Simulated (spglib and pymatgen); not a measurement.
Space group I4/mmm (No. 139); a = 4.9799 Å, b = 4.9799 Å, c = 10.5096 Å, α = 90.00°, β = 90.00°, γ = 90.00°

```tsv
atom	site	symmetry	x	y	z
La	4d	-4m2	0.0000	0.5000	0.2500
La	2b	4/mmm	0.0000	0.0000	0.5000
Tl	2a	4/mmm	0.0000	0.0000	0.0000
```

The cell is strained by -2 % along [110]; perpendicular directions and fractional coordinates are kept.

Q: Which space group has the crystal after this change?

A: Orthorhombic, point group mmm (order 8, from 16), Pearson symbol oF16. Geometry alone; nothing is said of energy. Sites in one of the equivalent settings:

Space group Fmmm (No. 69); a = 6.902 Å, b = 7.043 Å, c = 10.510 Å, α = β = γ = 90.00°

| atom | site | symmetry | x | y | z |
|---|---|---|---|---|---|
| La | 8f | 222 | 0.2500 | 0.2500 | 0.2500 |
| La | 4b | mmm | 0.5000 | 0.5000 | 0.5000 |
| Tl | 4a | mmm | 0.0000 | 0.0000 | 0.0000 |

The structure is the DFT-relaxed one (GGA, GGA+U or r2SCAN) of Materials Project entry mp-1185103. Worked out with spglib and pymatgen to 0.01 Å.
